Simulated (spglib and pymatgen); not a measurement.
Gd2Ti2O7: one structure

Space group Fd-3m, origin choice 1 (No. 227); a = 10.187 Å, b = 10.187 Å, c = 10.187 Å, α = 90.00°, β = 90.00°, γ = 90.00°

| atom | site | symmetry | x | y | z |
|---|---|---|---|---|---|
| Gd | 16c | .-3m | 0.1250 | 0.1250 | 0.1250 |
| Ti | 16d | .-3m | 0.6250 | 0.6250 | 0.6250 |
| O | 8a | -43m | 0.0000 | 0.0000 | 0.0000 |
| O | 48f | 2.mm | 0.0000 | 0.0000 | 0.2971 |

Treat the ions as point charges Gd +3, Ti +4, O -2: what are the Madelung potentials and the lattice sum per formula unit?

Ewald energy -439.74 eV per Gd2Ti2O7 (-42428 kJ/mol). Potentials: Gd (16c) -30.62 V, Ti (16d) -45.38 V, O (8a) 23.28 V, O (48f) 23.85 V (zero of potential: the cell average). This is the point-charge term alone, without repulsion, polarisation or covalency.

Structure: Materials Project mp-5302, relaxed with DFT. (spglib and pymatgen; tolerance 0.01 Å.)
